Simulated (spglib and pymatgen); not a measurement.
Film: Eu3Pt2, R-3, hexagonal axes (No. 148), a = b = 9.1948 Å, c = 17.3360 Å, α = β = 90.00°, γ = 120.00°.

Substrate: Pt, Fm-3m (No. 225), a = b = c = 3.9432 Å, α = β = γ = 90.00°; face (001).

Task: Find a small coincidence cell for low-index faces of Eu3Pt2 on Pt (001), and its misfit.

Result: One answer among several that fit: lattice matching after Zur and McGill, cells up to 250 Å², about 3 % in length and 1 % in angle, strain as put on the film; geometry alone, chemistry at the interface ignored.

```tsv
film face	film meshes	substrate meshes	area (Å²)	side 1 (Å)	side 2 (Å)	angle (°)	strain 1 (%)	strain 2 (%)
(001)	none	–	–	–	–	–	–	–
(100)	none	–	–	–	–	–	–	–
(110)	none	–	–	–	–	–	–	–
(012)	3	28	217.7	7.89	27.60	90.0	+0.5	+0.1
```

Pt: Structure: Materials Project mp-126, relaxed with DFT.

The structure is the DFT-relaxed one (GGA, GGA+U or r2SCAN) of Materials Project entry mp-1104698. (spglib and pymatgen; tolerance 0.01 Å.)
